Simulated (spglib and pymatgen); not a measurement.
Simulated powder pattern, Cu Kα, λ = 1.54184 Å (kinematic, ideal powder, no thermal factors, no anomalous dispersion; the 14 strongest lines at most, above 1 %, up to 2θ = 90°):

```tsv
2θ (°)	I/Imax (%)
15.76	18
17.02	24
22.97	24
31.05	97
31.08	100
31.14	96
34.85	43
38.80	23
45.15	20
46.85	16
50.82	19
50.95	35
50.98	41
51.18	41
```

To which candidate does the pattern belong?
A. La(FeSi)2, I4/mmm (No. 139), a = b = 4.0392 Å, c = 9.9402 Å, α = β = γ = 90.00°
B. Si3NiP4, I-42m (No. 121), a = b = 5.1684 Å, c = 10.3477 Å, α = β = γ = 90.00°
C. Fe(SiP)4, P1 (No. 1), a = 4.8685 Å, b = 5.5377 Å, c = 6.0547 Å, α = 85.37°, β = 68.38°, γ = 70.41°
D. Y(FeSi)2, I4/mmm (No. 139), a = b = 3.9507 Å, c = 9.4356 Å, α = β = γ = 90.00°

C, Fe(SiP)4, P1 (No. 1), a = 4.8685 Å, b = 5.5377 Å, c = 6.0547 Å, α = 85.37°, β = 68.38°, γ = 70.41°

Other candidates: La(FeSi)2, DFT-relaxed, Materials Project mp-4088; Si3NiP4, DFT-relaxed, Materials Project mp-8311; Y(FeSi)2, DFT-relaxed, Materials Project mp-5288.

Structure: Materials Project mp-9198, relaxed with DFT. Analysis: spglib and pymatgen, 0.01 Å.
